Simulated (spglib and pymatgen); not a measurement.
# ScCo$_{2}$: a form to analyse

```
ScCo2
1.0
    0.00000     3.44764     3.44764
    3.44764     0.00000     3.44764
    3.44764     3.44764     0.00000
Sc Co
2 4
Direct
  0.00000   0.00000   0.00000
  0.25000   0.25000   0.25000
  0.62500   0.12500   0.62500
  0.62500   0.62500   0.62500
  0.12500   0.62500   0.62500
  0.62500   0.62500   0.12500
```

Problem. Give the reciprocal lattice vectors (with 2π) and the volume of the Brillouin zone.

Solution. rows in 1/Å:
```
-0.9112   0.9112   0.9112
 0.9112  -0.9112   0.9112
 0.9112   0.9112  -0.9112
```

Zone volume 3.027 Å⁻³.

Problem. How many irreducible k-points remain of a Γ-centred 8×8×8 mesh, with time reversal?

Solution. 29 of 512.

Coordinates from mp-253 of the Materials Project (computed, not measured). Analysis: spglib and pymatgen, 0.01 Å.
